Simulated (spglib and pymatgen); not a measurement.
SiSbPt structure problem

Space group Pbca (No. 61); a = 6.3548 Å, b = 6.3774 Å, c = 11.5501 Å, α = 90.00°, β = 90.00°, γ = 90.00°

| atom | site | symmetry | x | y | z |
|---|---|---|---|---|---|
| Si | 8c | 1 | 0.3549 | 0.2346 | 0.0739 |
| Sb | 8c | 1 | 0.1161 | 0.4941 | 0.3272 |
| Pt | 8c | 1 | 0.0112 | 0.3816 | 0.1066 |

Problem. Compute the powder pattern for Mo Kα radiation (λ = 0.71073 Å).

Solution. Simulated powder pattern, Mo Kα, λ = 0.71073 Å (kinematic, ideal powder, no thermal factors, no anomalous dispersion; the 30 strongest lines at most, above 1 %, up to 2θ = 45°):

```tsv
2θ (°)	d (Å)	I/Imax (%)	hkl
9.72	4.194	60	(111)
11.49	3.550	100	(112)
12.80	3.189	19	(020)
12.84	3.177	62	(200)
13.28	3.074	46	(021)
14.14	2.888	64	(004)
14.63	2.791	15	(022)
14.79	2.761	64	(211)
15.54	2.629	21	(104)
15.99	2.556	25	(122)
16.64	2.456	48	(023)
18.51	2.209	37	(221)
19.15	2.137	35	(204)
19.91	2.055	83	(115)
20.62	1.986	37	(131)
20.67	1.981	37	(311)
21.08	1.943	55	(223)
21.52	1.903	40	(132)
21.58	1.899	37	(312)
22.95	1.786	26	(133)
23.01	1.782	23	(313)
23.16	1.770	16	(116)
28.07	1.465	14	(027)
28.33	1.452	14	(332)
30.90	1.334	18	(423)
30.98	1.331	22	(227)
32.29	1.278	15	(244)
33.47	1.234	22	(119)
36.82	1.125	17	(440)
39.62	1.049	14	(444)+(156)
```

The structure is the DFT-relaxed one (GGA, GGA+U or r2SCAN) of Materials Project entry mp-11152. Analysis: spglib and pymatgen, 0.01 Å.
